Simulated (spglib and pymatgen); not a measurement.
# Dy$_{2}$(GaNi)$_{5}$ structure problem

This cell was written in a non-standard basis with a shifted origin.

```cif
data_Dy6Ga15Ni15
_chemical_formula_sum 'Dy6 Ga15 Ni15'
_space_group_name_H-M_alt 'P 1'
_space_group_IT_number 1
_cell_length_a 8.85741
_cell_length_b 4.06594
_cell_length_c 18.27560
_cell_angle_alpha 77.145
_cell_angle_beta 60.817
_cell_angle_gamma 90.000
loop_
_space_group_symop_operation_xyz
  'x, y, z'
loop_
_atom_site_label
_atom_site_type_symbol
_atom_site_fract_x
_atom_site_fract_y
_atom_site_fract_z
_atom_site_occupancy
Dy1 Dy 0.26789 0.08869 0.83964 1
Dy2 Dy 0.27739 0.59289 0.33544 1
Dy3 Dy 0.93179 0.26079 0.16754 1
Dy4 Dy 0.60029 0.92789 0.50044 1
Dy5 Dy 0.92959 0.75609 0.67224 1
Dy6 Dy 0.60649 0.42909 0.99924 1
Ga1 Ga 0.27959 0.95409 0.47424 1
Ga2 Ga 0.27069 0.23939 0.18894 1
Ga3 Ga 0.97749 0.94609 0.48224 1
Ga4 Ga 0.26529 0.34019 0.58814 1
Ga5 Ga 0.76049 0.09359 0.83474 1
Ga6 Ga 0.26829 0.73909 0.68924 1
Ga7 Ga 0.55969 0.23249 0.19584 1
Ga8 Ga 0.77799 0.84819 0.08014 1
Ga9 Ga 0.55509 0.73009 0.69824 1
Ga10 Ga 0.98179 0.58659 0.84174 1
Ga11 Ga 0.26799 0.84029 0.08804 1
Ga12 Ga 0.76159 0.59299 0.33534 1
Ga13 Ga 0.26919 0.45459 0.97374 1
Ga14 Ga 0.97439 0.09289 0.33544 1
Ga15 Ga 0.76869 0.34409 0.58424 1
Ni1 Ni 0.08059 0.18189 0.74644 1
Ni2 Ni 0.08559 0.40719 0.52114 1
Ni3 Ni 0.63839 0.68679 0.24154 1
Ni4 Ni 0.90129 0.50189 0.42644 1
Ni5 Ni 0.56899 0.09269 0.33564 1
Ni6 Ni 0.45379 0.27589 0.65244 1
Ni7 Ni 0.96949 0.44199 0.98634 1
Ni8 Ni 0.56859 0.59159 0.83674 1
Ni9 Ni 0.08939 0.90779 0.02054 1
Ni10 Ni 0.63489 0.18579 0.74254 1
Ni11 Ni 0.44869 0.99699 0.93134 1
Ni12 Ni 0.08269 0.68329 0.24504 1
Ni13 Ni 0.45909 0.77739 0.15094 1
Ni14 Ni 0.44979 0.49869 0.42964 1
Ni15 Ni 0.90019 0.00259 0.92574 1
```

What is the symmetry of this crystal? Give space group, standard cell and sites.

Monoclinic, point group m, Pearson symbol mP36; the primitive cell holds 36 atoms. Sites, in one of the equivalent choices of origin:

Space group Pm (No. 6); a = 8.8574 Å, b = 4.0659 Å, c = 15.4291 Å, α = γ = 90.00°, β = 90.20°

```json
[
 {"atom": "Dy", "site": "1a", "symmetry": "m", "x": "0.9993", "y": "0.0000", "z": "0.6632"},
 {"atom": "Dy", "site": "1a", "symmetry": "m", "x": "0.5043", "y": "0.0000", "z": "0.1644"},
 {"atom": "Dy", "site": "1a", "symmetry": "m", "x": "0.5057", "y": "0.0000", "z": "0.8315"},
 {"atom": "Dy", "site": "1a", "symmetry": "m", "x": "0.0032", "y": "0.0000", "z": "0.3362"},
 {"atom": "Dy", "site": "1b", "symmetry": "m", "x": "0.9922", "y": "0.5000", "z": "0.9994"},
 {"atom": "Dy", "site": "1b", "symmetry": "m", "x": "0.4975", "y": "0.5000", "z": "0.5036"},
 {"atom": "Ga", "site": "1b", "symmetry": "m", "x": "0.0098", "y": "0.5000", "z": "0.4987"},
 {"atom": "Ga", "site": "1b", "symmetry": "m", "x": "0.5081", "y": "0.5000", "z": "0.9993"},
 {"atom": "Ga", "site": "1b", "symmetry": "m", "x": "0.7469", "y": "0.5000", "z": "0.7441"},
 {"atom": "Ga", "site": "1b", "symmetry": "m", "x": "0.2521", "y": "0.5000", "z": "0.2482"},
 {"atom": "Ga", "site": "1b", "symmetry": "m", "x": "0.2490", "y": "0.5000", "z": "0.7520"},
 {"atom": "Ga", "site": "1b", "symmetry": "m", "x": "0.7516", "y": "0.5000", "z": "0.2521"},
 {"atom": "Ga", "site": "1a", "symmetry": "m", "x": "0.1453", "y": "0.0000", "z": "0.1462"},
 {"atom": "Ga", "site": "1a", "symmetry": "m", "x": "0.1454", "y": "0.0000", "z": "0.8529"},
 {"atom": "Ga", "site": "1a", "symmetry": "m", "x": "0.6475", "y": "0.0000", "z": "0.3532"},
 {"atom": "Ga", "site": "1a", "symmetry": "m", "x": "0.7815", "y": "0.0000", "z": "0.5057"},
 {"atom": "Ga", "site": "1a", "symmetry": "m", "x": "0.2952", "y": "0.0000", "z": "0.9994"},
 {"atom": "Ga", "site": "1a", "symmetry": "m", "x": "0.8495", "y": "0.0000", "z": "0.8598"},
 {"atom": "Ga", "site": "1a", "symmetry": "m", "x": "0.3517", "y": "0.0000", "z": "0.3622"},
 {"atom": "Ga", "site": "1a", "symmetry": "m", "x": "0.3621", "y": "0.0000", "z": "0.6377"},
 {"atom": "Ga", "site": "1a", "symmetry": "m", "x": "0.8512", "y": "0.0000", "z": "0.1382"},
 {"atom": "Ni", "site": "1b", "symmetry": "m", "x": "0.9950", "y": "0.5000", "z": "0.8149"},
 {"atom": "Ni", "site": "1b", "symmetry": "m", "x": "0.4988", "y": "0.5000", "z": "0.3164"},
 {"atom": "Ni", "site": "1b", "symmetry": "m", "x": "0.2250", "y": "0.5000", "z": "0.5953"},
 {"atom": "Ni", "site": "1b", "symmetry": "m", "x": "0.7256", "y": "0.5000", "z": "0.0936"},
 {"atom": "Ni", "site": "1b", "symmetry": "m", "x": "0.7791", "y": "0.5000", "z": "0.5897"},
 {"atom": "Ni", "site": "1b", "symmetry": "m", "x": "0.2773", "y": "0.5000", "z": "0.0904"},
 {"atom": "Ni", "site": "1b", "symmetry": "m", "x": "0.4951", "y": "0.5000", "z": "0.6845"},
 {"atom": "Ni", "site": "1b", "symmetry": "m", "x": "0.9983", "y": "0.5000", "z": "0.1851"},
 {"atom": "Ni", "site": "1b", "symmetry": "m", "x": "0.7251", "y": "0.5000", "z": "0.9055"},
 {"atom": "Ni", "site": "1b", "symmetry": "m", "x": "0.2276", "y": "0.5000", "z": "0.4065"},
 {"atom": "Ni", "site": "1b", "symmetry": "m", "x": "0.2773", "y": "0.5000", "z": "0.9090"},
 {"atom": "Ni", "site": "1b", "symmetry": "m", "x": "0.7780", "y": "0.5000", "z": "0.4104"},
 {"atom": "Ni", "site": "1a", "symmetry": "m", "x": "0.1997", "y": "0.0000", "z": "0.5007"},
 {"atom": "Ni", "site": "1a", "symmetry": "m", "x": "0.7004", "y": "0.0000", "z": "0.9996"},
 {"atom": "Ni", "site": "1a", "symmetry": "m", "x": "0.6492", "y": "0.0000", "z": "0.6503"}
]
```

Structure: Materials Project mp-1226188, relaxed with DFT. By spglib and pymatgen, symprec 0.01 Å.
